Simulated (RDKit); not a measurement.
A run for RDKit: UFF on C2H6GeO (SMILES C=[CH][GeH2][OH]), a point of a torsion scan.

```python
from rdkit import Chem
from rdkit.Chem import AllChem, rdDetermineBonds

blocks = [
'''10

C     1.73976792   -0.32550440   -0.00759576
C     0.74374420    0.41876082   -0.45932837
Ge   -1.03663493    0.46320926    0.36331138
O    -1.40484611   -1.06830225    1.11137465
H     1.61259932   -0.97142772    0.84852692
H     2.71803695   -0.33389270   -0.46554405
H     0.90579600    1.05819486   -1.31605305
H    -2.09479679    0.76095897   -0.67893994
H    -1.18999174    1.39322402    1.52695855
H    -1.28366366   -1.85176051    0.57941369
''',
]
mol = None
for b in blocks:
    f = Chem.MolFromXYZBlock(b)
    rdDetermineBonds.DetermineBonds(f, charge=0)
    mol = f if mol is None else Chem.CombineMols(mol, f)
Chem.SanitizeMol(mol)
print(Chem.MolToSmiles(Chem.RemoveHs(mol)))
ff = AllChem.UFFGetMoleculeForceField(mol, vdwThresh=100.0, ignoreInterfragInteractions=False)
e = ff.CalcEnergy()
print(f'UFF energy {e:.6f} kcal/mol')
```

The log:

```
C=[CH][GeH2][OH]
UFF energy 8.201462 kcal/mol
```

The run finished.

Cost: around 0.020 core-seconds (rough).
